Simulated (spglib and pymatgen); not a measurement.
```yaml
crystal:
  lattice:
    - [-2.89236, 2.89236, 5.85062]
    - [2.89236, -2.89236, 5.85062]
    - [2.89236, 2.89236, -5.85062]
  atoms:
    - { symbol: Li, position: [0.50000, 0.50000, 0.00000] }
    - { symbol: Li, position: [0.25000, 0.75000, 0.50000] }
    - { symbol: Sm, position: [0.00000, 0.00000, 0.00000] }
    - { symbol: Sm, position: [0.75000, 0.25000, 0.50000] }
    - { symbol: Se, position: [0.75155, 0.75155, 0.00000] }
    - { symbol: Se, position: [0.50155, 0.00155, 0.50000] }
    - { symbol: Se, position: [0.99845, 0.49845, 0.50000] }
    - { symbol: Se, position: [0.24845, 0.24845, 0.00000] }
```

Task: Give the reciprocal lattice vectors (with 2π) and the volume of the Brillouin zone.

Result: rows in 1/Å:
```
0.0000  1.0862  0.5370
1.0862  0.0000  0.5370
1.0862  1.0862  0.0000
```

Zone volume 1.267 Å⁻³.

Task: How many irreducible k-points remain of a Γ-centred 11×11×11 mesh, with time reversal?

Result: 126 of 1331.

Coordinates from mp-35388 of the Materials Project (computed, not measured). Worked out with spglib and pymatgen to 0.01 Å.
